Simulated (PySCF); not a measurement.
Gas-phase reaction: (H₂SiO)₃ + 2 SiCl₃OH + 2 SiCl₂ = 5 SiOCl₂ + 2 SiH₄

Computed with PySCF (xtb for GFN2) and rigid-rotor harmonic-oscillator thermochemistry at 1 bar. † marks an energy on the PBE0/def2-TZVP geometry and frequencies; other levels use their own. MP2 and CCSD(T) freeze the core. 6-31G* has spherical d functions here. All species are closed-shell singlets. B3LYP is the form with VWN-RPA correlation. (H₂SiO)₃, SiCl₃OH, SiOCl₂: computed as isolated molecules; such fragments, hydroxides, amides, oligomers or adducts are transient or little studied in the gas. MP2 isn't extrapolated to the basis-set limit; its ΔH°(298 K) is 909.7 kJ in def2-SVP and 918.7 kJ in def2-TZVPP. CCSD(T) isn't extrapolated to the basis-set limit. The harmonic model lacks anharmonicity and excited electronic states, which grow with temperature; levels with a mode under 35 cm⁻¹ are left out. Internal rotation in SiCl₃OH is treated as a harmonic vibration of one conformer, which makes the entropy rough. Soft modes under 120 cm⁻¹ make the harmonic entropy rough for (H₂SiO)₃.

| level | ΔE electronic, kJ | ΔH°(298 K), kJ | ΔS°(298 K), J/K | ΔG°(800 K), kJ |
|---|---|---|---|---|
| B3LYP/6-31G* | 928 | 896 | 295 | 665 |
| BLYP/def2-TZVP† | 815 | 782 | 298 | 549 |
| CCSD(T)/def2-SVP† | 980 | 946 | 298 | 714 |
| GFN2-xTB | 327 | 306 | 295 | 80 |
| M06-2X/def2-TZVP† | 1092 | 1059 | 298 | 827 |
| MP2/def2-SVP† | 943 | 910 | 298 | 678 |
| MP2/def2-TZVPP† | 952 | 919 | 298 | 687 |
| PBE0/def2-SVP† | 1030 | 997 | 298 | 764 |
| PBE0/def2-TZVP | 980 | 947 | 298 | 715 |
| ωB97M-V/def2-TZVP† | 1026 | 993 | 298 | 760 |
ΔH° is lowest at GFN2-xTB and highest at M06-2X/def2-TZVP†. No reference value is set beside these.
